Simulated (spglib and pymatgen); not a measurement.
Film: La3Rh2, R-3, hexagonal axes (No. 148), a = b = 8.9527 Å, c = 17.1864 Å, α = β = 90.00°, γ = 120.00°.

Substrate: Pt, Fm-3m (No. 225), a = b = c = 3.9432 Å, α = β = γ = 90.00°; face (001).

Question: Find a small coincidence cell for low-index faces of La3Rh2 on Pt (001), and its misfit.

Answer: One answer among several that fit: lattice matching after Zur and McGill, cells up to 250 Å², about 3 % in length and 1 % in angle, strain as put on the film; geometry alone, chemistry at the interface ignored.

```json
[
 {"film face": "(001)", "film meshes": "none", "substrate meshes": "–", "area (Å²)": "–", "side 1 (Å)": "–", "side 2 (Å)": "–", "angle (°)": "–", "strain 1 (%)": "–", "strain 2 (%)": "–"},
 {"film face": "(100)", "film meshes": "1", "substrate meshes": "20", "area (Å²)": "155.5", "side 1 (Å)": "8.82", "side 2 (Å)": "17.63", "angle (°)": "90.0", "strain 1 (%)": "-1.5", "strain 2 (%)": "+2.6"},
 {"film face": "(110)", "film meshes": "none", "substrate meshes": "–", "area (Å²)": "–", "side 1 (Å)": "–", "side 2 (Å)": "–", "angle (°)": "–", "strain 1 (%)": "–", "strain 2 (%)": "–"},
 {"film face": "(012)", "film meshes": "3", "substrate meshes": "28", "area (Å²)": "217.7", "side 1 (Å)": "7.89", "side 2 (Å)": "27.60", "angle (°)": "90.0", "strain 1 (%)": "+2.2", "strain 2 (%)": "+2.8"}
]
```

Pt: The structure is the DFT-relaxed one (GGA, GGA+U or r2SCAN) of Materials Project entry mp-126.

The structure is the DFT-relaxed one (GGA, GGA+U or r2SCAN) of Materials Project entry mp-1104495. Analysis: spglib and pymatgen, 0.01 Å.
